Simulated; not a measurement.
H2Al2F, SMILES `[F][Al-][AlH2]` (triplet; the order of the spin states depends on the level) (charge -1, multiplicity 3). This triplet lies 0.23 eV above the relaxed singlet at the level frozen-core CCSD(T)/aug-cc-pVTZ // PBE0-D3(BJ)/def2-TZVPD; other levels give the other order.

The numbers are results of r2SCAN/aug-cc-pVTZ // PBE0-D3(BJ)/def2-TZVPD, not measurements.

Input for the program:
```yaml
crystal:
  periodic: [false, false, false]
  atoms:
    - { symbol: F, position_ang: [2.820879, 0.515102, -0.024159] }
    - { symbol: Al, position_ang: [1.572173, -0.63561, 0.1299] }
    - { symbol: Al, position_ang: [-0.881161, -0.048717, -0.009685] }
    - { symbol: H, position_ang: [-1.549079, 1.412436, -0.24703] }
    - { symbol: H, position_ang: [-1.962813, -1.243211, 0.150974] }
basis:
  gaussian: { orbitals: aug-cc-pVTZ }
hamiltonian:
  xc: r2scan
total_charge: -1
magnetization:
  spin_polarized: true
  initial_magnetization: 2
```

Output:

```
Functional definition: r2SCAN
1038 factors; their error is unknown
mean field evaluation 1: about -15937.6583 eV, gradient 3.5e1 eV
mean field evaluation 2: about -15924.9420 eV, gradient 6.7e1 eV
mean field evaluation 4: about -15943.8206 eV, gradient 5.5e0 eV
mean field evaluation 8: about -15944.1685 eV, gradient 1.4e-1 eV
mean field evaluation 16: about -15944.1686 eV, gradient 2.5e-4 eV
mean field -15944.16863017 eV, -585.9373898130 hartree, gradient 7.4e-5 eV, S^2 2.012671; 0 other end points of the search recorded, 0 dependent functions left out
reference -15944.16871631 eV, -585.9373929786 hartree; 20, 18 occupied and 172, 174 virtual orbitals, 1038 factors
Total energy: -15944.16871631 eV, -585.9373929786 hartree
```
